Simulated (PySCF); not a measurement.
Gas-phase reaction: SeF4 + O2 ⇌ SeO2 + 4 F

Computed with PySCF and rigid-rotor harmonic-oscillator thermochemistry at 1 bar. † marks an energy on the PBE0/def2-TZVP geometry and frequencies; other levels use their own. MP2 and CCSD(T) freeze the core. 6-31G* has spherical d functions here. Open shells (unrestricted): O2 (multiplicity 3), F (multiplicity 2, electronic degeneracy 6); the rest are closed-shell singlets. Spin-orbit splitting is ignored; it lowers the true energy and changes the entropy of F. B3LYP is the form with VWN-RPA correlation. Se: all electrons, no relativistic terms. MP2 isn't extrapolated to the basis-set limit; its ΔH°(298 K) is 920.9 kJ in def2-SVP and 996.0 kJ in def2-TZVPP. CCSD(T) isn't extrapolated to the basis-set limit; its ΔH°(298 K) is 862.1 kJ in def2-SVP and 933.5 kJ in def2-TZVPP. The harmonic model lacks anharmonicity and excited electronic states, which grow with temperature; levels with a mode under 35 cm⁻¹ are left out. Warning, large T1 diagnostic: SeO2 (CCSD(T)/def2-SVP†).

ΔH° and ΔS° at 298 K: B3LYP/6-31G* 1029 kJ, 384 J/K; B3LYP/def2-TZVP† 999 kJ, 387 J/K; CCSD(T)/def2-SVP† 862 kJ, 387 J/K; HF/def2-TZVP† 556 kJ, 387 J/K; MP2/def2-SVP† 921 kJ, 387 J/K; PBE/def2-SVP 1132 kJ, 382 J/K.

Task: With the heat capacities included, give log10 K (1 bar) at 600, 800, 1000, 1400, 2000 K from B3LYP/6-31G*, B3LYP/def2-TZVP†, CCSD(T)/def2-SVP†, HF/def2-TZVP†, MP2/def2-SVP†, PBE/def2-SVP.

Result: 
```
T (K)  B3LYP/6-31G*  B3LYP/def2-TZVP†  CCSD(T)/def2-SVP†  HF/def2-TZVP†  MP2/def2-SVP†  PBE/def2-SVP
-----  ------------  ----------------  -----------------  -------------  -------------  ------------
600           -69.5             -66.7              -54.8          -28.2          -59.9         -78.5
800           -47.0             -44.9              -35.9          -16.0          -39.8         -53.9
1000          -33.5             -31.8              -24.7           -8.7          -27.7         -39.0
1400          -18.1             -16.9              -11.8           -0.3          -13.9         -22.1
2000           -6.6              -5.7               -2.1            5.9           -3.6          -9.4
```
